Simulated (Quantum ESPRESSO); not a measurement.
# Magnetic state of CrTe2 from several starts

Does CrTe2 prefer parallel or opposed moments?

Method: PBEsol with U = 3.5 eV on Cr d (ortho-atomic projectors); plane waves with GBRV 1.5 PBEsol potentials, no spin-orbit coupling, in Quantum ESPRESSO 7.5.

### 1. The structure

It takes space group P-3m1 (No. 164, trigonal). The conventional cell has a = 3.863 Å, b = 3.863 Å, c = 6.200 Å, α = 90.00°, β = 90.00°, γ = 120.00°. Cr has 6 Te at 2.71 Å nearest. Nearest to Te lie 3 Cr at 2.71 Å. Farther neighbours and most contacts between anions are not listed.

The cell comes from Materials Project 2023-11-01, a database of computed structures, and need not be the stable phase.

### 2. Run 1, typed as ferro +

The signs are those of the starting moments on the seeded atoms, the atoms that are given a moment.

Contents of pw.in:

```
&CONTROL
  calculation = 'scf'
  prefix = 'pwscf'
  outdir = './tmp'
  pseudo_dir = './pseudo'
  disk_io = 'nowf'
/
&SYSTEM
  ibrav = 0
  nat = 3
  ntyp = 2
  ecutwfc = 40
  ecutrho = 280
  nbnd = 22
  occupations = 'smearing'
  smearing = 'fd'
  degauss = 0.00367493
  nspin = 2
  starting_magnetization(1) = 0.2143
  starting_magnetization(2) = 0
/
&ELECTRONS
  conv_thr = 6d-09
  electron_maxstep = 150
  mixing_beta = 0.3
/
ATOMIC_SPECIES
Cr     51.9961 cr_pbesol_v1.5.uspp.F.UPF
Te    127.6000 te_pbesol_v1.uspp.F.UPF
CELL_PARAMETERS angstrom
   3.8632595901    0.0000000000    0.0000000000
  -1.9316297951    3.3456809465    0.0000000000
   0.0000000000    0.0000000000    6.1995532122
ATOMIC_POSITIONS crystal
Cr      0.0000000000    0.0000000000    0.5000000000
Te      0.3333333300    0.6666666700    0.2521245300
Te      0.6666666700    0.3333333300    0.7478754700
K_POINTS automatic
6 6 6 0 0 0
HUBBARD {ortho-atomic}
U Cr-3d 3.5000
```

Run with:

```console
OMP_NUM_THREADS=1 mpirun -n 4 pw.x -nk 4 -in pw.in > pw.out
```

The program printed:

```text
Program PWSCF v.7.5 starts

     Message from routine setup:
     using ibrav=0 with symmetry is DISCOURAGED, use correct ibrav instead

     K-points division:     npool     =       4
     Subspace diagonalization in iterative solution of the eigenvalue problem:

     G-vector sticks info
     --------------------
     sticks:   dense  smooth     PW     G-vecs:    dense   smooth      PW
     Sum        1039     583    187                42873    18485    3043

     Using Slab Decomposition

     bravais-lattice index     =            0
     lattice parameter (alat)  =       7.3005  a.u.
     unit-cell volume          =     540.7486 (a.u.)^3
     number of atoms/cell      =            3
     number of atomic types    =            2
     number of electrons       =        26.00
     number of Kohn-Sham states=           22
     kinetic-energy cutoff     =      40.0000  Ry
     charge density cutoff     =     280.0000  Ry
     scf convergence threshold =      6.0E-09
     mixing beta               =       0.3000
     number of iterations used =            8  plain     mixing
     Exchange-correlation= SLA  PW   PSX  PSC
                           (   1   4  10   8   0   0   0)
     Hubbard projectors: ortho-atomic
     Hubbard parameters of DFT+U (Dudarev formulation) in eV:
     U(Cr-3d) =  3.5000

     Internal variables: lda_plus_u =T, lda_plus_u_kind = 0

     Internal variables: orbital_resolved =F, hub_pot_fix =F, apply_U = F

     celldm(1)=   7.300503  celldm(2)=   0.000000  celldm(3)=   0.000000
     celldm(4)=   0.000000  celldm(5)=   0.000000  celldm(6)=   0.000000

     crystal axes: (cart. coord. in units of alat)
               a(1) = (   1.000000   0.000000   0.000000 )
               a(2) = (  -0.500000   0.866025   0.000000 )
               a(3) = (   0.000000   0.000000   1.604747 )

     reciprocal axes: (cart. coord. in units 2 pi/alat)
               b(1) = (  1.000000  0.577350 -0.000000 )
               b(2) = (  0.000000  1.154701  0.000000 )
               b(3) = (  0.000000 -0.000000  0.623151 )

     PseudoPot. # 1 for Cr read from file:
     cr_pbesol_v1.5.uspp.F.UPF
     Pseudo is Ultrasoft + core correction, Zval = 14.0
     Generated by new atomic code, or converted to UPF format
     Using radial grid of  857 points,  6 beta functions with:
                l(1) =   0
                l(2) =   0
                l(3) =   1
                l(4) =   1
                l(5) =   2
                l(6) =   2
     Q(r) pseudized with  8 coefficients,  rinner =    0.950   0.950   0.950
                                                       0.950   0.950

     PseudoPot. # 2 for Te read from file:
     te_pbesol_v1.uspp.F.UPF
     Pseudo is Ultrasoft + core correction, Zval =  6.0
     Generated by new atomic code, or converted to UPF format
     Using radial grid of  891 points,  5 beta functions with:
                l(1) =   0
                l(2) =   0
                l(3) =   1
                l(4) =   1
                l(5) =   2
     Q(r) pseudized with  6 coefficients,  rinner =    1.800   1.800   1.800
                                                       1.800   1.800

     atomic species   valence    mass     pseudopotential
     Cr               14.00    51.99610     Cr( 1.00)
     Te                6.00   127.60000     Te( 1.00)

     Starting magnetic structure
     atomic species   magnetization
     Cr              0.214
     Te              0.000

     12 Sym. Ops., with inversion, found

   Cartesian axes

     site n.     atom                  positions (alat units)
         1        Cr     tau(   1) = (   0.0000000   0.0000000   0.8023734  )
         2        Te     tau(   2) = (  -0.0000000   0.5773503   0.4045960  )
         3        Te     tau(   3) = (   0.5000000   0.2886751   1.2001507  )

     number of k points=    34  Fermi-Dirac smearing, width (Ry)=  0.0037
                       cart. coord. in units 2pi/alat
        k(    1) = (   0.0000000   0.0000000   0.0000000), wk =   0.0046296
        k(    2) = (   0.0000000   0.0000000   0.1038585), wk =   0.0092593
        k(    3) = (   0.0000000   0.0000000   0.2077171), wk =   0.0092593
        k(    4) = (   0.0000000   0.0000000  -0.3115756), wk =   0.0046296
        k(    5) = (   0.0000000   0.1924501   0.0000000), wk =   0.0277778
        [... 29 further k-points ...]

     Dense  grid:    42873 G-vectors     FFT dimensions: (  40,  40,  64)

     Smooth grid:    18485 G-vectors     FFT dimensions: (  30,  30,  48)

     Generating pointlists ...
     new r_m :   0.2892 (alat units)  2.1114 (a.u.) for type    1
     new r_m :   0.2892 (alat units)  2.1114 (a.u.) for type    2

     Initial potential from superposition of free atoms

     starting charge      24.9996, renormalised to      26.0000

     negative rho (up, down):  9.658E-04 6.224E-04

     STARTING HUBBARD OCCUPATIONS:

     =================== HUBBARD OCCUPATIONS ===================
     ------------------------ ATOM    1 ------------------------
     Tr[ns(  1)] (up, down, total) =   3.40000  0.00000  3.40000
     Atomic magnetic moment for atom   1 =   3.40000
     [... lines left out ...]
     Number of occupied Hubbard levels =    3.4000

     Atomic wfc used for Hubbard projectors are orthogonalized

     Starting wfcs are   18 randomized atomic wfcs +    4 random wfcs

     Self-consistent Calculation

     iteration #  1     ecut=    40.00 Ry     beta= 0.30
     Davidson diagonalization with overlap
     ethr =  1.00E-02,  avg # of iterations =  5.6

     =================== HUBBARD OCCUPATIONS ===================
     ------------------------ ATOM    1 ------------------------
     Tr[ns(  1)] (up, down, total) =   3.65371  0.45195  4.10566
     Atomic magnetic moment for atom   1 =   3.20176
     [... lines left out ...]
     Number of occupied Hubbard levels =    4.1057

     negative rho (up, down):  6.341E-04 1.031E-03

     total energy              =    -228.03536787 Ry
     estimated scf accuracy    <       0.40906521 Ry

     total magnetization       =     2.56 Bohr mag/cell
     absolute magnetization    =     3.73 Bohr mag/cell

     iteration #  2     ecut=    40.00 Ry     beta= 0.30
     Davidson diagonalization with overlap
     ethr =  1.57E-03,  avg # of iterations =  1.9

     negative rho (up, down):  3.743E-04 1.172E-03

     total energy              =    -228.08513543 Ry
     estimated scf accuracy    <       0.29016239 Ry

     total magnetization       =     2.99 Bohr mag/cell
     absolute magnetization    =     4.16 Bohr mag/cell

     iteration #  3     ecut=    40.00 Ry     beta= 0.30
     Davidson diagonalization with overlap
     ethr =  1.12E-03,  avg # of iterations =  1.1

     negative rho (up, down):  3.863E-05 1.450E-03

     total energy              =    -228.12623954 Ry
     estimated scf accuracy    <       0.03298749 Ry

     total magnetization       =     2.91 Bohr mag/cell
     absolute magnetization    =     3.98 Bohr mag/cell

     [... further iterations left out ...]

     iteration #  9     ecut=    40.00 Ry     beta= 0.30
     Davidson diagonalization with overlap
     ethr =  6.10E-08,  avg # of iterations =  2.0

     negative rho (up, down):  0.000E+00 3.807E-03

     total energy              =    -228.13739339 Ry
     estimated scf accuracy    <       0.00000200 Ry

     total magnetization       =     2.94 Bohr mag/cell
     absolute magnetization    =     4.35 Bohr mag/cell

     iteration # 10     ecut=    40.00 Ry     beta= 0.30
     Davidson diagonalization with overlap
     ethr =  7.70E-09,  avg # of iterations =  1.6

     negative rho (up, down):  0.000E+00 3.822E-03

     total energy              =    -228.13739359 Ry
     estimated scf accuracy    <       0.00000064 Ry

     total magnetization       =     2.94 Bohr mag/cell
     absolute magnetization    =     4.35 Bohr mag/cell

     iteration # 11     ecut=    40.00 Ry     beta= 0.30
     Davidson diagonalization with overlap
     ethr =  2.45E-09,  avg # of iterations =  2.1

     negative rho (up, down):  0.000E+00 3.822E-03

     total energy              =    -228.13739459 Ry
     estimated scf accuracy    <       0.00000006 Ry

     total magnetization       =     2.94 Bohr mag/cell
     absolute magnetization    =     4.36 Bohr mag/cell

     iteration # 12     ecut=    40.00 Ry     beta= 0.30
     Davidson diagonalization with overlap
     ethr =  2.46E-10,  avg # of iterations =  2.1

     negative rho (up, down):  0.000E+00 3.823E-03

     Magnetic moment per site  (integrated on atomic sphere of radius R)
     atom   1 (R=0.289)  charge= 12.5098  magn=  3.3616
     atom   2 (R=0.289)  charge=  3.1579  magn= -0.2059
     atom   3 (R=0.289)  charge=  3.1579  magn= -0.2059

     End of self-consistent calculation

     =================== HUBBARD OCCUPATIONS ===================
     ------------------------ ATOM    1 ------------------------
     Tr[ns(  1)] (up, down, total) =   4.11509  0.45955  4.57464
     Atomic magnetic moment for atom   1 =   3.65554
     [... lines left out ...]
     Number of occupied Hubbard levels =    4.5746

     [... lines left out ...]
     the Fermi energy is     7.1183 ev

!    total energy              =    -228.13739466 Ry
     estimated scf accuracy    <          4.7E-09 Ry
     smearing contrib. (-TS)   =      -0.00060226 Ry
     internal energy E=F+TS    =    -228.13679240 Ry

     The total energy is F=E-TS. E is the sum of the following terms:
     one-electron contribution =    -150.30123696 Ry
     hartree contribution      =      83.82314118 Ry
     xc contribution           =     -51.11765324 Ry
     ewald contribution        =    -110.66681504 Ry
     Hubbard energy            =       0.12577166 Ry

     total magnetization       =     2.94 Bohr mag/cell
     absolute magnetization    =     4.36 Bohr mag/cell

     convergence has been achieved in  12 iterations

=------------------------------------------------------------------------------=
   JOB DONE.
=------------------------------------------------------------------------------=
```

It took 15 s on 4 MPI ranks of Arm Neoverse V2, shared host; peak memory 0.48 GiB.

Spin moment in the atom's sphere by atom:

| atom | spin moment in the atom's sphere (μB) |
| --- | --- |
| Cr1 | 3.36 |
| Te2 | -0.21 |
| Te3 | -0.21 |

This step gave:

- smearing term TS: 0.008194 eV
- magnetization: 2.94 μB
- absolute magnetization: 4.357 μB
- final state: ferromagnetic

Spin density in the ac plane at fractional y = 0.000, with atoms of Cr within 0.2 Å of it.

Ten even steps from '0' (0.0 e/Å³) to '9' (3.7 e/Å³), each cell a mean:
```
00000000000000
00000000000000
00000000000000
00000000000000
00000000000000
00000000000000
00000000000000
00000000000000
31000000000012
95100000000026
98300000000149
96200000000137
52100000000013
10000000000001
00000000000000
00000000000000
00000000000000
00000000000000
00000000000000
00000000000000
00000000000000
00000000000000
```
Columns run along a (3.9 Å), rows up along c (6.2 Å). Atoms in or near the plane, at fractional coordinates: Cr at (0.00, 0.50).

Valence density in the ac plane at fractional y = 0.000, with atoms of Cr within 0.2 Å of it. It is the smooth field of the valence electrons, not physical close to the nuclei.

Ten steps, logarithmic in the rise over the least value, from '0' (0 e/Å³) to '9' (13 e/Å³), each cell a mean:
```
00000000000000
00000111100000
00001111111000
00011222211100
00111222221110
11112222222111
11112222222111
43222222222223
76422111122356
99632111112479
89742111112589
99632111112489
87532111112368
44322222222234
22222222222222
11112222222111
00112222221110
00011222221100
00001112111000
00000111110000
00000001000000
00000000000000
```
Columns run along a (3.9 Å), rows up along c (6.2 Å). Atoms in or near the plane, at fractional coordinates: Cr at (0.00, 0.50).

[end of part 1 of 2]

[Logs and program files are shortened in this print: banners, set-up blocks, solver, clock and traceback lines can be left out without a mark of their own.]

[Logs are printed without paths, hosts, clocks, repeated set-up lines and the standing remarks that a program may print on its own settings, such as how far it seeks lower states.]

[Hosts, paths, dates, database ids (printed as entryN), source tags and the programs' standing remarks are cut or masked in the printed files.]

[Where a cell is said to come from a database of computed structures, the database is the Materials Project.]
